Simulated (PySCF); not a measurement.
Gas-phase reaction: 3 HCl + C2H6 ⇌ CH3CCl3 + 6 H

Method: PySCF energies (xtb for GFN2) plus ideal-gas RRHO corrections (1 bar). † marks an energy on the PBE0/def2-TZVP geometry and frequencies; other levels use their own. MP2 freezes the core. Open shells (unrestricted): H (multiplicity 2); the rest are closed-shell singlets. GFN2 has no spin-polarisation term. MP2 isn't extrapolated to the basis-set limit; its ΔH°(298 K) is 1395.3 kJ in def2-SVP and 1441.1 kJ in def2-TZVPP. The harmonic model lacks anharmonicity and excited electronic states, which grow with temperature; levels with a mode under 35 cm⁻¹ are left out. Internal rotation in C2H6, CH3CCl3 is treated as a harmonic vibration of one conformer, which makes the entropy rough.

| level | ΔE electronic, kJ | ΔH°(298 K), kJ | ΔS°(298 K), J/K | ΔG°(1400 K), kJ |
|---|---|---|---|---|
| GFN2-xTB | 1765 | 1663 | 227 | 1265 |
| MP2/def2-TZVPP† | 1549 | 1441 | 219 | 1056 |
| PBE0/def2-QZVP† | 1590 | 1482 | 219 | 1096 |
| r2SCAN/def2-TZVP† | 1592 | 1484 | 219 | 1099 |
| ωB97X-V/def2-TZVP† | 1602 | 1494 | 219 | 1108 |
ΔH° is lowest at MP2/def2-TZVPP† and highest at GFN2-xTB. No reference value is set beside these.
